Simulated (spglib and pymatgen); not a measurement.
Y5Al3C4 structure problem

```cif
data_C8Al6Y10
_chemical_formula_sum 'Y10 Al6 C8'
_space_group_name_H-M_alt 'P4/mbm'
_space_group_IT_number 127
_space_group_name_Hall '-P 4 2ab'
_cell_length_a 10.91899
_cell_length_b 10.91899
_cell_length_c 3.52355
_cell_angle_alpha 90.000
_cell_angle_beta 90.000
_cell_angle_gamma 90.000
loop_
_atom_site_label
_atom_site_type_symbol
_atom_site_symmetry_multiplicity
_atom_site_Wyckoff_symbol
_atom_site_fract_x
_atom_site_fract_y
_atom_site_fract_z
_atom_site_occupancy
Y1 Y 8 j 0.22952 0.05082 0.50000 1
Y2 Y 2 d 0.00000 0.50000 0.00000 1
Al1 Al 4 g 0.20378 0.29622 0.00000 1
Al2 Al 2 a 0.00000 0.00000 0.00000 1
C1 C 4 h 0.13289 0.36711 0.50000 1
C2 C 4 g 0.33760 0.16240 0.00000 1
```

Task: Which lines does a powder of this crystal give with neutron radiation (λ = 1.5401 Å)?

Result: Simulated powder pattern, neutron, λ = 1.5401 Å (kinematic, ideal powder, no thermal factors, coherent scattering alone; the 30 strongest lines at most, above 1 %, up to 2θ = 90°):

| 2θ (°) | d (Å) | I/Imax (%) | hkl |
|---|---|---|---|
| 11.45 | 7.721 | 27 | (110) |
| 29.46 | 3.028 | 19 | (320) |
| 33.81 | 2.648 | 14 | (410) |
| 34.42 | 2.602 | 100 | (221) |
| 34.82 | 2.574 | 36 | (330) |
| 36.77 | 2.442 | 20 | (420) |
| 39.18 | 2.297 | 46 | (321) |
| 42.66 | 2.117 | 36 | (411) |
| 47.02 | 1.930 | 22 | (440) |
| 49.77 | 1.830 | 28 | (511) |
| 51.84 | 1.762 | 38 | (002) |
| 51.97 | 1.757 | 37 | (521) |
| 53.69 | 1.705 | 20 | (540) |
| 56.88 | 1.617 | 33 | (601) |
| 57.56 | 1.599 | 38 | (611) |
| 59.83 | 1.544 | 20 | (710)+(550) |
| 62.82 | 1.478 | 14 | (631) |
| 63.97 | 1.454 | 26 | (332) |
| 65.23 | 1.429 | 15 | (422) |
| 69.30 | 1.354 | 12 | (810)+(740) |
| 71.12 | 1.324 | 20 | (820) |
| 72.57 | 1.301 | 23 | (442) |
| 77.87 | 1.225 | 23 | (542) |
| 83.08 | 1.161 | 26 | (712)+(552) |
| 83.76 | 1.154 | 29 | (841) |
| 86.52 | 1.124 | 24 | (223) |
| 86.62 | 1.123 | 16 | (761)+(921) |
| 88.90 | 1.100 | 33 | (851) |
| 89.37 | 1.095 | 14 | (323) |
| 89.47 | 1.094 | 26 | (931) |

Structure: Materials Project mp-1190521, relaxed with DFT. (spglib and pymatgen; tolerance 0.01 Å.)
